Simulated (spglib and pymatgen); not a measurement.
TiTeSe: a form to analyse

This cell was written in a non-standard basis with a shifted origin.

```
CELL_PARAMETERS angstrom
      0.00000     0.00000    -6.63475
      5.52769    -3.19142     0.00000
     -3.68513     0.00000     6.63475
ATOMIC_POSITIONS crystal
  Se 0.94501 0.68642 0.32082
  Te 0.46296 0.01976 0.32082
  Ti 0.73591 0.35309 0.32082
```

Q: Find the space group, the conventional cell and the occupied Wyckoff positions.

A: Trigonal, point group 3m, Pearson symbol hP3; the primitive cell holds 3 atoms. Sites, in one of the equivalent choices of origin:

Space group P3m1 (No. 156); a = 3.6851 Å, b = 3.6851 Å, c = 6.6348 Å, α = 90.00°, β = 90.00°, γ = 120.00°

```tsv
atom	site	symmetry	x	y	z
Ti	1a	3m.	0.0000	0.0000	0.9787
Te	1c	3m.	0.6667	0.3333	0.2517
Se	1b	3m.	0.3333	0.6667	0.7696
```

Structure: Materials Project mp-1216648, relaxed with DFT. Analysis: spglib and pymatgen, 0.01 Å.
